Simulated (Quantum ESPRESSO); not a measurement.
Sr3CdO4, space group Pm-3m (No. 221):

```
CELL_PARAMETERS angstrom
      5.06238     0.00000     0.00000
      0.00000     5.06238     0.00000
      0.00000     0.00000     5.06238
ATOMIC_POSITIONS crystal
  Sr 0.50000 0.00000 0.50000
  Sr 0.00000 0.50000 0.50000
  Sr 0.50000 0.50000 0.00000
  Cd 0.00000 0.00000 0.00000
  O  0.50000 0.50000 0.50000
  O  0.50000 0.00000 0.00000
  O  0.00000 0.50000 0.00000
  O  0.00000 0.00000 0.50000
```
Geometry: a computed entry of the Materials Project; it was not checked against measured cells. It is Sr3CdO4 in Pm-3m; whether this form has been observed was not checked. Stability against distortions was not tested.

```csv
site,Wyckoff letter,site symmetry
Sr,c,4/mmm
Cd,a,m-3m
O1,b,m-3m
O2,d,4/mmm
```

Cores are frozen. Against all-electron runs on small test molecules, this scheme's |Vzz| missed by −2 to +6 % on O. Sr had no test against all-electron runs.

Q: Where does symmetry force the field gradient to vanish or to be axial, and what does PBE PAW (JTH datasets; density from pw.x of a modified build of Quantum ESPRESSO, gradients reconstructed from it by a script) give?

A: 
```json
[
 {"site": "Sr", "by symmetry": "axial, η = 0 (an axis of order 3 or more)", "Vzz (a.u.)": "-0.031", "η_Q": "0.00"},
 {"site": "Cd", "by symmetry": "vanishes (cubic site)", "Vzz (a.u.)": "0", "η_Q": "–"},
 {"site": "O1", "by symmetry": "vanishes (cubic site)", "Vzz (a.u.)": "0", "η_Q": "–"},
 {"site": "O2", "by symmetry": "axial, η = 0 (an axis of order 3 or more)", "Vzz (a.u.)": "0.986", "η_Q": "0.00"}
]
```
